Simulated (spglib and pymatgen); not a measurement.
Simulated powder pattern, Fe Kα, λ = 1.93735 Å (kinematic, ideal powder, no thermal factors, no anomalous dispersion; the 14 strongest lines at most, above 1 %, up to 2θ = 90°):

| 2θ (°) | I/Imax (%) |
|---|---|
| 29.53 | 28 |
| 30.82 | 24 |
| 40.44 | 25 |
| 40.51 | 91 |
| 41.00 | 36 |
| 41.43 | 40 |
| 42.79 | 100 |
| 43.21 | 18 |
| 43.32 | 23 |
| 45.95 | 29 |
| 68.25 | 24 |
| 71.03 | 19 |
| 71.41 | 18 |
| 79.12 | 20 |

Problem. Pick the candidate that matches the pattern.
(A) YAlFe, Imma (No. 74), a = 5.3454 Å, b = 5.5053 Å, c = 7.4447 Å, α = β = γ = 90.00°
(B) Y2SiO5, C2/c (No. 15), a = 14.4352 Å, b = 6.7428 Å, c = 10.4211 Å, α = γ = 90.00°, β = 122.19°
(C) Y2AlNi2, Immm (No. 71), a = 4.1694 Å, b = 5.3788 Å, c = 8.3165 Å, α = β = γ = 90.00°
(D) Y12Al7Si, I4/mcm (No. 140), a = b = 11.7360 Å, c = 15.2033 Å, α = β = γ = 90.00°

Solution. D, Y12Al7Si, I4/mcm (No. 140), a = b = 11.7360 Å, c = 15.2033 Å, α = β = γ = 90.00°

Other candidates: Y2SiO5, DFT-relaxed, Materials Project mp-3520; Y2AlNi2, DFT-relaxed, Materials Project mp-604516; YAlFe, DFT-relaxed, Materials Project mp-1215937.

The structure is the DFT-relaxed one (GGA, GGA+U or r2SCAN) of Materials Project entry mp-1207790. By spglib and pymatgen, symprec 0.01 Å.
